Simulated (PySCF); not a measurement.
Gas-phase reaction: GaNH2 + F2 + 2 HCl ⇌ GaCl2NH2 + 2 HF

Energies from PySCF (xtb for GFN2), thermal terms from the rigid-rotor harmonic-oscillator model, ideal gas at 1 bar. † marks an energy on the PBE0/def2-TZVP geometry and frequencies; other levels use their own. CCSD(T) freezes the core. All species are closed-shell singlets. Ga: all electrons, no relativistic terms. GaNH2, GaCl2NH2: computed as isolated molecules; such fragments, hydroxides, amides, oligomers or adducts are transient or little studied in the gas. CCSD(T) isn't extrapolated to the basis-set limit. Warning, point group unlike the PBE0 one: GaCl2NH2 (GFN2-xTB).

```
level                ΔH°(298 K), kJ
-------------------  --------------
CCSD(T)/def2-SVP†               ___
CCSD(T)/def2-TZVPP†            -799
GFN2-xTB                        ___
HF/def2-TZVP†                   ___
PBE0/def2-QZVP†                -789
PBE0/def2-TZVP                 -780
ωB97X-V/def2-TZVP†             -785
```

### Question
Some entries are withheld; supply them.

### Answer

- CCSD(T)/def2-SVP†, ΔH°(298 K), kJ: -770
- GFN2-xTB, ΔH°(298 K), kJ: -623
- HF/def2-TZVP†, ΔH°(298 K), kJ: -835
